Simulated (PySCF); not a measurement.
Gas-phase reaction: SnHCl + SnH₄ + HCl ⇌ 2 SnH₃Cl

Computed with PySCF and rigid-rotor harmonic-oscillator thermochemistry at 1 bar. † marks an energy on the PBE0/def2-TZVP geometry and frequencies. MP2 and CCSD(T) freeze the core. All species are closed-shell singlets. Sn: scalar-relativistic def2 core potential, no spin-orbit coupling. SnHCl, SnH₃Cl: computed as isolated molecules; such fragments, hydroxides, amides, oligomers or adducts are transient or little studied in the gas. MP2 isn't extrapolated to the basis-set limit; its ΔH°(298 K) is -119.0 kJ in def2-SVP and -109.8 kJ in def2-TZVPP. CCSD(T) isn't extrapolated to the basis-set limit; its ΔH°(298 K) is -102.7 kJ in def2-SVP and -107.5 kJ in def2-TZVPP. The harmonic model lacks anharmonicity and excited electronic states, which grow with temperature; levels with a mode under 35 cm⁻¹ are left out.

ΔH° and ΔS° at 298 K: BLYP/def2-TZVP† -66 kJ, -137 J/K; CCSD(T)/def2-TZVPP† -108 kJ, -137 J/K; MP2/def2-TZVPP† -110 kJ, -137 J/K; PBE0/def2-QZVP† -107 kJ, -137 J/K.

Question: With the heat capacities included, give log10 K (1 bar) at 500, 800, 1200, 1600, 1800 K from BLYP/def2-TZVP†, CCSD(T)/def2-TZVPP†, MP2/def2-TZVPP†, PBE0/def2-QZVP†.

Answer: 
```
T (K)  BLYP/def2-TZVP†  CCSD(T)/def2-TZVPP†  MP2/def2-TZVPP†  PBE0/def2-QZVP†
-----  ---------------  -------------------  ---------------  ---------------
500               -0.2                  4.1              4.3              4.0
800               -2.8                 -0.1              0.1             -0.1
1200              -4.1                 -2.3             -2.2             -2.3
1600              -4.7                 -3.3             -3.3             -3.4
1800              -4.9                 -3.7             -3.6             -3.7
```
